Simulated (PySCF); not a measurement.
Gas-phase reaction: 3 HCN + 2 NH3 ⇌ (CH3)3N + 4 N

Method: PySCF energies plus ideal-gas RRHO corrections (1 bar). † marks an energy on the PBE0/def2-TZVP geometry and frequencies; other levels use their own. MP2 freezes the core. 6-31G* has spherical d functions here. Open shells (unrestricted): N (multiplicity 4); the rest are closed-shell singlets. B3LYP is the form with VWN-RPA correlation. MP2 isn't extrapolated to the basis-set limit; its ΔH°(298 K) is 1425.4 kJ in def2-SVP and 1564.4 kJ in def2-TZVPP. The harmonic model lacks anharmonicity and excited electronic states, which grow with temperature; levels with a mode under 35 cm⁻¹ are left out. Internal rotation in (CH3)3N is treated as a harmonic vibration of one conformer, which makes the entropy rough.

```tsv
level	ΔE electronic, kJ	ΔH°(298 K), kJ	ΔS°(298 K), J/K	ΔG°(1600 K), kJ
B3LYP/6-31G*	1444	1445	-88	1563
B3LYP/def2-TZVP†	1586	1586	-87	1701
BLYP/def2-TZVP†	1711	1710	-87	1825
HF/def2-TZVP†	595	594	-87	710
MP2/def2-SVP†	1426	1425	-87	1541
MP2/def2-TZVPP†	1565	1564	-87	1680
PBE/def2-TZVP†	1672	1671	-87	1787
PBE0/def2-QZVP†	1510	1509	-87	1624
PBE0/def2-SVP†	1432	1431	-87	1547
ωB97M-V/def2-TZVP†	1554	1553	-87	1669
```
ΔH° is lowest at HF/def2-TZVP† and highest at BLYP/def2-TZVP†. No reference value is set beside these.
